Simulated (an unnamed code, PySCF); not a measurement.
Cl2F2HMoN, SMILES [Mo]([Cl])(=[NH])([F])([Cl])[F], multiplicity 1. Atoms are numbered in the order given.

```xyz
7

Mo     0.0000     0.0000    -0.1628
N      0.0000     0.0000    -1.8459
H      0.0000     0.0000    -2.8659
F      1.8111     0.0000     0.2584
F     -1.8111     0.0000     0.2584
Cl     0.0000    -2.2366     0.4291
Cl     0.0000     2.2366     0.4291
```
Charge 0, spin multiplicity 1.

Coordinates come from a B3LYP-D3(BJ)/def2-SVP optimisation. The multiplicity is an assumed one; other spin states were not compared. The def2 effective core potentials stand for the cores of Mo; spin–orbit coupling is left out.

Two levels are set side by side: PBE-D3(BJ)/def2-SVP (unnamed code) and B3LYP-D3(BJ)/def2-SVP (unnamed code). Each level has its own optimised geometry; the coordinates shown are those of the second. Frequencies come from the Hessian of PySCF at each geometry. Differences are taken from unrounded values.

| quantity | B3LYP-D3(BJ) |
|---|---|
| mean bond length (Å) | 1.842 |
| bond Mo1–N2 (Å) | 1.683 |
| bond Mo1–F4 (Å) | 1.859 |
| bond Mo1–F5 (Å) | 1.859 |
| bond Mo1–Cl6 (Å) | 2.314 |
| bond Mo1–Cl7 (Å) | 2.314 |
| bond N2–H3 (Å) | 1.020 |
| highest harmonic wavenumber (cm⁻¹) | 3603 |
| mean harmonic wavenumber (cm⁻¹) | 619 |
| zero-point energy (kcal/mol) | 13.28 |

Q: What does PBE-D3(BJ) give, and how far is it from B3LYP-D3(BJ)? (An estimate is asked for; the answer gives what the named calculation found.)

A: 
```csv
quantity,PBE-D3(BJ),PBE-D3(BJ) minus B3LYP-D3(BJ)
mean bond length (Å),1.848,0.007
bond Mo1–N2 (Å),1.696,0.013
bond Mo1–F4 (Å),1.868,0.009
bond Mo1–F5 (Å),1.868,0.009
bond Mo1–Cl6 (Å),2.315,0.001
bond Mo1–Cl7 (Å),2.315,0.001
bond N2–H3 (Å),1.026,0.006
highest harmonic wavenumber (cm⁻¹),3540,-64
mean harmonic wavenumber (cm⁻¹),604,-16
zero-point energy (kcal/mol),12.94,-0.33
```

Exact exchange shortens and stiffens bonds; PBE has none. Differences between two approximate levels are no errors against the true value.
